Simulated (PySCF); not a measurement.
Gas-phase reaction: 2 AlH₃.NH₃ = Al₂H₆ + 2 N + 3 H₂

Computed with PySCF and rigid-rotor harmonic-oscillator thermochemistry at 1 bar. † marks an energy on the PBE0/def2-TZVP geometry and frequencies. CCSD(T) freezes the core. Open shells (unrestricted): N (multiplicity 4); the rest are closed-shell singlets. Adducts (AlH₃.NH₃) have no counterpoise correction, and HF, PBE, BLYP, B3LYP and PBE0 lack dispersion. AlH₃.NH₃, Al₂H₆: computed as isolated molecules; such fragments, hydroxides, amides, oligomers or adducts are transient or little studied in the gas. CCSD(T) isn't extrapolated to the basis-set limit.

CCSD(T)/def2-TZVPP† gives ΔH°(298 K) = 1063 kJ.

Q: What do PBE0/def2-SVP†, PBE0/def2-QZVP†, HF/def2-TZVP† give?

A: PBE0/def2-SVP†: 1176 kJ; PBE0/def2-QZVP†: 1152 kJ; HF/def2-TZVP†: 628 kJ. For scale, ΔH°(298 K) is 1063 kJ at this level, 1137 kJ at ωB97M-V/def2-TZVP†, and runs from 603 to 1399 kJ over the 19 levels computed.
